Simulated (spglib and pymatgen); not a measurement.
**LuSnIr: a form to analyse**

Given:

```cif
data_Ir3Lu3Sn3
_chemical_formula_sum 'Lu3 Sn3 Ir3'
_space_group_name_H-M_alt 'P 1'
_space_group_IT_number 1
_cell_length_a 7.47367
_cell_length_b 7.47367
_cell_length_c 3.74972
_cell_angle_alpha 90.000
_cell_angle_beta 90.000
_cell_angle_gamma 120.000
loop_
_space_group_symop_operation_xyz
  'x, y, z'
loop_
_atom_site_label
_atom_site_type_symbol
_atom_site_fract_x
_atom_site_fract_y
_atom_site_fract_z
_atom_site_occupancy
Lu1 Lu 0.00000 0.40254 0.50000 1
Lu2 Lu 0.40254 0.00000 0.50000 1
Lu3 Lu 0.59746 0.59746 0.50000 1
Sn1 Sn 0.00000 0.73413 0.00000 1
Sn2 Sn 0.73413 0.00000 0.00000 1
Sn3 Sn 0.26587 0.26587 0.00000 1
Ir1 Ir 0.33333 0.66667 0.00000 1
Ir2 Ir 0.66667 0.33333 0.00000 1
Ir3 Ir 0.00000 0.00000 0.50000 1
```

Question: What is the symmetry of this crystal? Give space group, standard cell and sites.

Answer: Hexagonal, point group -6m2, Pearson symbol hP9; the primitive cell holds 9 atoms. Sites, in one of the equivalent choices of origin:

Space group P-62m (No. 189); a = b = 7.4737 Å, c = 3.7497 Å, α = β = 90.00°, γ = 120.00°

| atom | site | symmetry | x | y | z |
|---|---|---|---|---|---|
| Lu | 3g | m2m | 0.5975 | 0.5975 | 0.5000 |
| Sn | 3f | m2m | 0.2659 | 0.2659 | 0.0000 |
| Ir | 2c | -6.. | 0.3333 | 0.6667 | 0.0000 |
| Ir | 1b | -62m | 0.0000 | 0.0000 | 0.5000 |

Coordinates from mp-1079958 of the Materials Project (computed, not measured). (spglib and pymatgen; tolerance 0.01 Å.)
